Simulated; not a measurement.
# N on Cu(110): change of the work function, part 3 of 4

How does N on the hollow site change the work function of Cu(110) as the layer fills?

Plane-wave DFT, PBE, built-in PAW.

So far, work function, upper face (eV): step 2 (the clean slab) 4.43; step 3 (37 atoms, coverage 0.111 ML, cell 3x3) 4.57.

## 4. The covered slab, k-mesh 6×6×1, coverage 0.25 ML

System of this step: Cu16N (N/Cu(110)). The cell holds 17 atoms: 16 Cu and 1 N. Cell: a = 7.220 Å, b = 5.105 Å, c = 22.395 Å, α = 90.0°, β = 90.0°, γ = 90.0°. Vacuum lies along c.

Another coverage, to see how the dipoles act on each other as their distance changes.

The input, input.yaml:

```yaml
crystal:
  lattice:
    - [7.22, 0.0, 0.0]
    - [0.0, 5.1053109602, 0.0]
    - [0.0, 0.0, 22.3950408427]
  atoms:
    - { symbol: Cu, position: [0.25, 0.25, 0.4018746857] }
    - { symbol: Cu, position: [0.0, 0.0, 0.4588662201] }
    - { symbol: Cu, position: [0.25, 0.25, 0.5192531577] }
    - { symbol: Cu, position: [0.0, 0.0, 0.5713336686] }
    - { symbol: Cu, position: [0.25, 0.75, 0.4018746857] }
    - { symbol: Cu, position: [0.0, 0.5, 0.4588662201] }
    - { symbol: Cu, position: [0.25, 0.75, 0.5192531577] }
    - { symbol: Cu, position: [0.0, 0.5, 0.5713336686] }
    - { symbol: Cu, position: [0.75, 0.25, 0.4018746857] }
    - { symbol: Cu, position: [0.5, 0.0, 0.4588662201] }
    - { symbol: Cu, position: [0.75, 0.25, 0.5192531577] }
    - { symbol: Cu, position: [0.5, 0.0, 0.5713336686] }
    - { symbol: Cu, position: [0.75, 0.75, 0.4018746857] }
    - { symbol: Cu, position: [0.5, 0.5, 0.4588662201] }
    - { symbol: Cu, position: [0.75, 0.75, 0.5192531577] }
    - { symbol: Cu, position: [0.5, 0.5, 0.5713336686] }
    - { symbol: "N", position: [0.25, 0.25, 0.5981253143] }
kpoints:
  mp_grid: { grid: [6, 6, 1] }
hamiltonian:
  xc: pbe
scf:
  occupations: { method: fermi_dirac, width: 0.1 }
  convergence: { dr2_threshold: 1.0e-08 }
efield:
  axis: 3
  dipole_correction: true
  ramp_position: 0.97
  ramp_width: 0.06
relax:
  f_tol: 0.02
  max_steps: 60
  constraints: [{ sites: [0, 1, 4, 5, 8, 9, 12, 13] }]
output:
  dos: { projected: true, e_range: [-8, 4] }
  write_potential: true
  write_density: true
  volumetric_format: npy
  elf: true
```

The run is started by

```console
dft run input.yaml --threads 4 --pin off --max-ram 16384MiB --backend cpu --events-out ev --progress --plain --runs-dir out
```

Numbers of over 12 decimals in the logs are rounded to 6 here.

The log of the run:

```text
[...]
Crystal: 17 atoms, lattice volume = 825.489 Å³
Basis set: ecut = 420 eV, 16131 PW (Γ), exchange–correlation on 100×72×300 points (8 copies of the dense FFT grid, shifted against one another)
Bands: 186, of which v1, the nominal top of the filled ones, is band 155 counted from 1 (154 counted from 0)
Symmetry: 4 space group operations
[...]
k-points: 16 of 36
[...]
SCF iter   1: F=—  HF=-106377.595996 eV  |F-HF|=—  |Δ(HF+E_count)|=         —  Δρ=2.22e-3  dr2=9.30e-2  ethr=1.77e-3  p=-0.128 e·Å  D=-2.80e-2 V/Å  ΔV_dip=0.63 eV  dr2_dipole=2.20e-3  V_vac-E_F(+/−)=4.89/4.27 eV  ⟨swp⟩=10.2  Hψ=14499  notcnv=0  defer=131
[...]
SCF iter  14: F=-106377.611059 eV  HF=-106377.611059 eV  |F-HF|=5.54e-8  |Δ(HF+E_count)|=   1.47e-7  Δρ=6.05e-7  dr2=3.32e-9  ethr=3.24e-12  p=-0.132 e·Å  D=-2.90e-2 V/Å  ΔV_dip=0.65 eV  dr2_dipole=1.59e-10  V_vac-E_F(+/−)=4.95/4.30 eV  ⟨swp⟩=17.4  Hψ=22182  notcnv=0
SCF 1 converged in 14 iterations: F = -106377.611059 eV  dr2 = 3.32e-9
[...]
relax step   1: F+E_penalty+E_count = -106377.61105913 eV  Δ(F+E_penalty+E_count) = +0.000e0 eV  max|allowed force component| = 2.118e0 eV/Å  Δτ_max = 0.0000 Å  (14 SCF iters, accepted)
[...]
SCF iter  13: F=-106377.829725 eV  HF=-106377.829725 eV  |F-HF|=5.49e-8  |Δ(HF+E_count)|=   1.26e-7  Δρ=7.82e-7  dr2=4.00e-9  ethr=3.24e-12  p=-0.130 e·Å  D=-2.84e-2 V/Å  ΔV_dip=0.64 eV  dr2_dipole=7.02e-11  V_vac-E_F(+/−)=4.90/4.27 eV  ⟨swp⟩=14.4  Hψ=21737  notcnv=0
SCF 2 converged in 13 iterations: F = -106377.829725 eV  dr2 = 4.00e-9
relax step   2: F+E_penalty+E_count = -106377.82972546 eV  Δ(F+E_penalty+E_count) = -2.187e-1 eV  max|allowed force component| = 1.722e0 eV/Å  Δτ_max = 0.0719 Å  (13 SCF iters, accepted)
SCF iter   1: F=—  HF=-106378.521281 eV  |F-HF|=—  |Δ(HF+E_count)|=         —  Δρ=1.19e-2  dr2=7.56e-1  ethr=2.69e-3  p=-0.130 e·Å  D=-2.84e-2 V/Å  ΔV_dip=0.64 eV  dr2_dipole=6.46e-3  V_vac-E_F(+/−)=4.86/4.23 eV  ⟨swp⟩=5.2  Hψ=6818  notcnv=0  defer=201
[...]
SCF iter  14: F=-106378.280755 eV  HF=-106378.280755 eV  |F-HF|=2.67e-8  |Δ(HF+E_count)|=   1.90e-7  Δρ=7.70e-7  dr2=7.69e-9  ethr=3.24e-12  p=-0.122 e·Å  D=-2.68e-2 V/Å  ΔV_dip=0.60 eV  dr2_dipole=1.30e-9  V_vac-E_F(+/−)=4.78/4.18 eV  ⟨swp⟩=13.8  Hψ=22237  notcnv=0
SCF 3 converged in 14 iterations: F = -106378.280755 eV  dr2 = 7.69e-9
[...]
relax step   3: F+E_penalty+E_count = -106378.28075520 eV  Δ(F+E_penalty+E_count) = -4.510e-1 eV  max|allowed force component| = 3.370e-1 eV/Å  Δτ_max = 0.1942 Å  (14 SCF iters, accepted)
[...]
relax step   4: F+E_penalty+E_count = -106378.33317632 eV  Δ(F+E_penalty+E_count) = -5.242e-2 eV  max|allowed force component| = 3.186e-1 eV/Å  Δτ_max = 0.2000 Å  (14 SCF iters, accepted)
[...]
relax step   5: F+E_penalty+E_count = -106378.34661807 eV  Δ(F+E_penalty+E_count) = -1.344e-2 eV  max|allowed force component| = 2.246e-2 eV/Å  Δτ_max = 0.0500 Å  (11 SCF iters, accepted)
SCF iter   1: F=—  HF=-106378.347798 eV  |F-HF|=—  |Δ(HF+E_count)|=         —  Δρ=5.81e-4  dr2=1.53e-3  ethr=3.61e-6  p=-0.123 e·Å  D=-2.70e-2 V/Å  ΔV_dip=0.61 eV  dr2_dipole=2.25e-5  V_vac-E_F(+/−)=4.79/4.18 eV  ⟨swp⟩=2.9  Hψ=5331  notcnv=0  defer=287
[...]
SCF iter   9: F=-106378.346865 eV  HF=-106378.346865 eV  |F-HF|=4.39e-8  |Δ(HF+E_count)|=   4.66e-7  Δρ=9.46e-7  dr2=9.62e-9  ethr=3.24e-12  p=-0.124 e·Å  D=-2.71e-2 V/Å  ΔV_dip=0.61 eV  dr2_dipole=8.40e-10  V_vac-E_F(+/−)=4.79/4.18 eV  ⟨swp⟩=10.2  Hψ=21854  notcnv=0
SCF 6 converged in 9 iterations: F = -106378.346865 eV  dr2 = 9.62e-9
relax step   6: F+E_penalty+E_count = -106378.34686462 eV  Δ(F+E_penalty+E_count) = -2.465e-4 eV  max|allowed force component| = 6.784e-3 eV/Å  Δτ_max = 0.0097 Å  (9 SCF iters, accepted)
[...]
SCF converged after 9 iterations
Free energy (F): -106378.346865 eV
[...]
Internal energy: -106378.125881 eV  (E = F + TS)
E sigma→0 (E₀):  -106378.236373 eV
Entropy (-TS):   -0.220983 eV (-12.999 meV/atom)
Fermi energy:    0.527031 eV
Dipole field:    D = -0.027099 V/Å  (p = -0.123623 e·Å, saw-weighted, corrected)
Work function:   Φ+ = 4.7899 eV   Φ− = 4.1830 eV
[...]
--- Forces (eV/Å), atoms counted from 1 ---
  atom   1  Cu     0.00000000     0.00000000    -0.17682336
  atom   2  Cu    -0.64721175    -0.15846218    -0.27629878
  atom   3  Cu     0.00000000     0.00000000    -0.00384011
  atom   4  Cu    -0.00486920    -0.00271625     0.00678401
  atom   5  Cu     0.00000000     0.00000000     0.14964954
  atom   6  Cu    -0.64721175     0.15846218    -0.27629878
  atom   7  Cu     0.00000000     0.00000000    -0.00168225
  atom   8  Cu    -0.00486920     0.00271625     0.00678401
  atom   9  Cu     0.00000000     0.00000000     0.61483102
  atom  10  Cu     0.64721175    -0.15846218    -0.27629878
  atom  11  Cu     0.00000000     0.00000000    -0.00531826
  atom  12  Cu     0.00486920    -0.00271625     0.00678401
  atom  13  Cu     0.00000000     0.00000000     0.50133453
  atom  14  Cu     0.64721175     0.15846218    -0.27629878
  atom  15  Cu     0.00000000     0.00000000     0.00028231
  atom  16  Cu     0.00486920     0.00271625     0.00678401
  atom  17  N      0.00000000     0.00000000    -0.00034392
  max |Σ_I F_I| component: 3.04e-5 eV/Å
--- Band table (eV; the first three rows and the last of 16) ---
  k-point 0: bands = [... 151 lower, -0.2452, -0.1741, 0.3714, 0.6058, 0.7615, 0.9829, 1.6003, 1.6469, ... 27 higher]
  k-point 1: bands = [... 151 lower, -0.4555, -0.3570, 0.1273, 0.3240, 0.6207, 1.3093, 1.3738, 1.5478, ... 27 higher]
  k-point 2: bands = [... 151 lower, -0.4508, -0.3662, 0.0304, 0.3892, 0.5595, 1.0072, 1.2174, 2.0063, ... 27 higher]
  k-point 15: bands = [... 151 lower, -0.4039, -0.3635, 0.5223, 0.5352, 1.2021, 1.9867, 2.0214, 2.0883, ... 27 higher]
--- Relaxed structure (6 steps of the walk, 6 accepted, 0 SCFs on fresh bases) ---
  F+E_penalty+E_count = -106378.34686462 eV   max|allowed force component| = 6.784e-3 eV/Å
  atoms:
    - { symbol: Cu, position: [0.25, 0.25, 0.4018746857] }
    - { symbol: Cu, position: [0.0, 0.0, 0.458866] }
    - { symbol: Cu, position: [0.25, 0.25, 0.506452] }
    - { symbol: Cu, position: [0.037567, 0.00220354, 0.574985] }
    - { symbol: Cu, position: [0.25, 0.75, 0.4018746857] }
    - { symbol: Cu, position: [0.0, 0.5, 0.458866] }
    - { symbol: Cu, position: [0.25, 0.75, 0.510963] }
    - { symbol: Cu, position: [0.037567, 0.497796, 0.574985] }
    - { symbol: Cu, position: [0.750000, 0.25, 0.4018746857] }
    - { symbol: Cu, position: [0.5, 0.0, 0.458866] }
    - { symbol: Cu, position: [0.750000, 0.25, 0.525192] }
    - { symbol: Cu, position: [0.462433, 0.00220354, 0.574985] }
    - { symbol: Cu, position: [0.750000, 0.75, 0.4018746857] }
    - { symbol: Cu, position: [0.5, 0.5, 0.458866] }
    - { symbol: Cu, position: [0.750000, 0.75, 0.532042] }
    - { symbol: Cu, position: [0.462433, 0.497796, 0.574985] }
    - { symbol: N, position: [0.25, 0.25, 0.593146] }
```

Run time: 10 min. Hardware: 4 threads of Arm Neoverse V1, shared host; peak memory 4.3 GiB; 41 min of CPU time.

Relaxation path:

```csv
step,energy less that of the first step (eV),largest force component (eV/Å)
1,0.0000,2.1177
2,-0.2187,1.7218
3,-0.6697,0.3370
4,-0.7221,0.3186
5,-0.7356,0.0225
6,-0.7358,0.0068
```

Forces are held to the 4 operations that the run works with; a distortion that breaks them can't arise in this run.

The atoms that moved most (Å):

```csv
atom,dx,dy,dz,length
Cu3,0.000,0.000,-0.287,0.287
Cu15,0.000,0.000,0.286,0.286
Cu4,0.271,0.011,0.082,0.284
Cu8,0.271,-0.011,0.082,0.284
Cu16,-0.271,-0.011,0.082,0.284
Cu12,-0.271,0.011,0.082,0.284
Cu7,0.000,0.000,-0.186,0.186
Cu11,0.000,0.000,0.133,0.133
```

The relaxed structure:

```cif
data_structure
_symmetry_space_group_name_H-M 'P 1'
_symmetry_Int_Tables_number 1
_cell_length_a 7.2200
_cell_length_b 5.1053
_cell_length_c 22.3950
_cell_angle_alpha 90.000
_cell_angle_beta 90.000
_cell_angle_gamma 90.000
_cell_volume 825.49
loop_
_atom_site_label
_atom_site_type_symbol
_atom_site_fract_x
_atom_site_fract_y
_atom_site_fract_z
_atom_site_occupancy
Cu1 Cu 0.25000 0.25000 0.40187 1
Cu2 Cu 0.00000 0.00000 0.45887 1
Cu3 Cu 0.25000 0.25000 0.50645 1
Cu4 Cu 0.03757 0.00220 0.57499 1
Cu5 Cu 0.25000 0.75000 0.40187 1
Cu6 Cu 0.00000 0.50000 0.45887 1
Cu7 Cu 0.25000 0.75000 0.51096 1
Cu8 Cu 0.03757 0.49780 0.57499 1
Cu9 Cu 0.75000 0.25000 0.40187 1
Cu10 Cu 0.50000 0.00000 0.45887 1
Cu11 Cu 0.75000 0.25000 0.52519 1
Cu12 Cu 0.46243 0.00220 0.57499 1
Cu13 Cu 0.75000 0.75000 0.40187 1
Cu14 Cu 0.50000 0.50000 0.45887 1
Cu15 Cu 0.75000 0.75000 0.53204 1
Cu16 Cu 0.46243 0.49780 0.57499 1
N17 N 0.25000 0.25000 0.59315 1
```

This step gave:

```yaml
energy_at_zero_smearing: -106378.2364 eV
work_function_upper_face: 4.790 eV
work_function_lower_face: 4.183 eV
dipole_along_the_normal: -0.1236 e·Å
step_between_the_vacuum_levels: 0.6069 eV
```

The density of states has structure finer than the step of the table below, so its rows give means over 0.25 eV, whole bins alone (the curve runs from -8 to 1.98 eV). Peaks (eV: height): -3.250: 86.3, -2.890: 92.4, -2.170: 78.0, -2.020: 79.8, -1.920: 82.0, -1.740: 114, -1.620: 104.

The density of states by energy, zero at the Fermi level; means over each step:

energy (eV), density of states (states/eV a cell) and a bar:
```
    -7.75          2 
    -7.50          2 
    -7.25          2 
    -7.00          2 
    -6.75          2 
    -6.50          3 #
    -6.25          2 
    -6.00          6 #
    -5.75          4 #
    -5.50          7 ##
    -5.25          8 ##
    -5.00          9 ##
    -4.75          7 ##
    -4.50         16 #####
    -4.25         21 ######
    -4.00         22 #######
    -3.75         30 #########
    -3.50         32 ##########
    -3.25         43 ##############
    -3.00         55 ##################
    -2.75         54 #################
    -2.50         50 ################
    -2.25         63 ####################
    -2.00         69 ######################
    -1.75         93 ##############################
    -1.50         59 ###################
    -1.25         12 ###
    -1.00          9 ##
    -0.75          9 ##
    -0.50          3 #
    -0.25          8 ##
     0.00          7 ##
     0.25          5 #
     0.50          5 #
     0.75          7 ##
     1.00          7 ##
     1.25          4 #
     1.50          5 #
     1.75          7 ##
```

Projected DOS per atom over height of the atomic layer and energy from the Fermi level. Layers: Cu4 Cu4 Cu3 Cu Cu4N from below.

Values in states/eV, 22 rows by 5 columns, each cell a mean:
```
0.19 0.16 0.16 0.17 0.19
0.22 0.13 0.16 0.15 0.21
0.31 0.26 0.22 0.18 0.34
0.28 0.29 0.19 0.10 0.26
0.35 0.29 0.40 0.17 0.52
0.21 0.19 0.24 0.15 0.37
0.46 0.45 0.52 0.53 0.68
3.83 2.42 2.20 2.38 1.43
6.07 3.69 4.02 5.71 4.28
4.32 3.21 2.86 4.22 3.53
3.39 3.40 2.99 4.50 3.34
2.38 3.63 2.56 2.63 2.07
1.13 2.53 1.88 1.38 1.37
0.68 1.75 2.27 0.76 0.75
0.45 0.79 1.47 0.49 0.52
0.30 0.48 0.79 0.24 0.42
0.18 0.27 0.55 0.23 0.57
0.09 0.18 0.31 0.11 0.49
0.06 0.18 0.19 0.10 0.21
0.05 0.15 0.16 0.13 0.10
0.05 0.14 0.17 0.07 0.05
0.07 0.19 0.21 0.08 0.04
```
Columns: height of the atomic layer (Å) from 9 to 13.0 (not evenly spaced); rows upwards: energy from the Fermi level (eV) from -7.96 to 1.95.

Valence density in the ca plane at fractional y = 0.250, with atoms of Cu and N within 0.2 Å of it. It is the smooth field of the valence electrons, not physical close to the nuclei.

Ten steps, logarithmic in the rise over the least value, from '0' (0 e/Å³) to '9' (48 e/Å³), each cell a mean:
```
00000000000000000000000000000000000000000000
00000000000000000000000000000000000000000000
00000000012321000132100000000000000000000000
00000000036752001477410000000000000000000000
00000000148972002699510000000000000000000000
00000000036752001477310000000000000000000000
00000000012321000132100000000000000000000000
00000000000000000000000000000000000000000000
00000000000000000000000000000000000000000000
00000000000000000000000000000000000000000000
00000000000000000000001000000000000000000000
00000000001110011111011110000000000000000000
00000000024531113542123320000000000000000000
00000000148962126984234431000000000000000000
00000000148962126984234431000000000000000000
00000000024531113542123320000000000000000000
00000000001110001111011100000000000000000000
00000000000000000000001000000000000000000000
00000000000000000000000000000000000000000000
```
Columns run along c (16.0 Å, from fractional 0.23 to 0.94 of the cell), rows up along a (7.2 Å). Atoms in or near the plane, at fractional coordinates: Cu at (0.40, 0.25), Cu at (0.51, 0.25), Cu at (0.40, 0.75), Cu at (0.53, 0.75), N at (0.59, 0.25).

Electrostatic potential energy in the ca plane at fractional y = 0.250, with atoms of Cu and N within 0.2 Å of it. With pseudopotentials it is smooth inside the atoms' cores, unlike the true potential.

Ten even steps from '0' (-49 eV) to '9' (5 eV), each cell a mean:
```
99999999999999999999999999999999999999999999
99999999999899999989999999999999999999999999
99999999985468998755799999999999999999999999
99999999840026997200389999999999999999999999
99999999830005896100279999999999999999999999
99999999840027997200389999999999999999999999
99999999985568998755799999999999999999999999
99999999999899999988999999999999999999999999
99999999999999999999999999999999999999999999
99999999999999899999988999999999999999999999
99999999999999999999988999999999999999999999
99999999987789988778988999999999999999999999
99999999862247874126874489999999999999999999
99999999830016860003740049999999999999999999
99999999830006860003740049999999999999999999
99999999862147874126884489999999999999999999
99999999988789998778998999999999999999999999
99999999999999999999988999999999999999999999
99999999999999889999988999999999999999999999
```
Columns run along c (16.0 Å, from fractional 0.23 to 0.94 of the cell; values clipped at the 3rd and 97th percentile), rows up along a (7.2 Å). Atoms in or near the plane, at fractional coordinates: Cu at (0.40, 0.25), Cu at (0.51, 0.25), Cu at (0.40, 0.75), Cu at (0.53, 0.75), N at (0.59, 0.25).

ELF in the ca plane at fractional y = 0.250, with atoms of Cu and N within 0.2 Å of it. It is the smooth field of the valence electrons, not physical close to the nuclei.

Ten even steps from '0' (0.00) to '9' (0.84), each cell a mean:
```
00000000112333222222222221100000000000000000
00000001111223332222233221000000000000000000
00000011112222322222222211000000000000000000
00000011124632221355212210000000000000000000
00000011137952222498322110000000000000000000
00000011124632221355212210000000000000000000
00000001112222322222222211000000000000000000
00000001111223332222233221000000000000000000
00000000112333222222222221100000000000000000
00000000122332222222222221100000000000000000
00000000112233332222222222100000000000000000
00000001111223332222245664210000000000000000
00000001113322322332378997420000000000000000
00000001126842224862485599620000000000000000
00000001126842224862485599620000000000000000
00000001113322322332378997420000000000000000
00000001111223332222235664210000000000000000
00000001112233332222222222100000000000000000
00000000122332222222222221100000000000000000
```
Columns run along c (16.0 Å, from fractional 0.23 to 0.94 of the cell), rows up along a (7.2 Å). Atoms in or near the plane, at fractional coordinates: Cu at (0.40, 0.25), Cu at (0.51, 0.25), Cu at (0.40, 0.75), Cu at (0.53, 0.75), N at (0.59, 0.25).

The relaxation took 6 steps and lowered the energy by 0.74 eV; the largest force on the free atoms ends at 0.0068 eV/Å.

By hand: a sheet of dipoles makes a step −p/(ε₀A) in the electron's potential. With e/ε₀ = 180.95 V·Å, p = -0.1236 e·Å and A = 36.86 Å², that is −180.95 × (-0.1236) / 36.86 = +0.607 eV, and the two vacuum levels of the run differ by +0.607 eV.

The covered face has 4.79 eV, +0.36 eV against the clean one; the bare back face has moved by -0.24 eV, a measure of how thin the slab is.

## 5. Adsorbate added, k-mesh 6×6×1, coverage 0.5 ML

System of this step: Cu8N (N/Cu(110)). The cell holds 18 atoms: 16 Cu and 2 N. Cell: a = 7.220 Å, b = 5.105 Å, c = 22.395 Å, α = 90.0°, β = 90.0°, γ = 90.0°. Vacuum lies along c.

Another coverage, to see how the dipoles act on each other as their distance changes.

input.yaml, as its differences from that of step 4:

```diff
@@ -23,2 +23,3 @@
     - { symbol: "N", position: [0.25, 0.25, 0.5981253143] }
+    - { symbol: "N", position: [0.75, 0.25, 0.5981253143] }
 kpoints:
```

The log of the run:

```text
[...]
Crystal: 18 atoms, lattice volume = 825.489 Å³
Basis set: ecut = 420 eV, 16131 PW (Γ), exchange–correlation on 100×72×300 points (8 copies of the dense FFT grid, shifted against one another)
Bands: 189, of which v1, the nominal top of the filled ones, is band 157 counted from 1 (156 counted from 0)
Symmetry: 8 space group operations
[...]
- { symbol: Cu, position: [0, 0.486781, 0.577641] }
[...]
- { symbol: Cu, position: [0.750000, 0.75, 0.4018746857] }
    - { symbol: Cu, position: [0.5, 0.5, 0.458866] }
    - { symbol: Cu, position: [0.750000, 0.75, 0.521255] }
    - { symbol: Cu, position: [0.5, 0.486781, 0.577641] }
    - { symbol: N, position: [0.25, 0.25, 0.593155] }
    - { symbol: N, position: [0.750000, 0.25, 0.593155] }
[key lines of the parts left out:]
SCF converged after 14 iterations
Free energy (F): -106760.057133 eV
Fermi energy:    0.498835 eV
Dipole field:    D = -0.048555 V/Å  (p = -0.221504 e·Å, saw-weighted, corrected)
Work function:   Φ+ = 5.2093 eV   Φ− = 4.1219 eV
```

The job ended after 9.4 min (4 threads; peak memory 4.4 GiB; 37 min of CPU time).

(Continued in part 4 of 4.)

[Logs are printed without paths, hosts, clocks, repeated set-up lines and the standing remarks that a program may print on its own settings, such as how far it seeks lower states.]

[Hosts, paths, dates, database ids (printed as entryN), source tags and the programs' standing remarks are cut or masked in the printed files.]

[Maps of the electrostatic potential energy from the program leave out the sawtooth potential of an applied field or a dipole correction, so their vacuum need not be flat; planar profiles and work functions include it.]

[The density of states shown here was stored with 400 of the rows of the run's finer table, so its peaks can read low, often by over a quarter, or be missed, and its means over a window can be off by a tenth or more.]
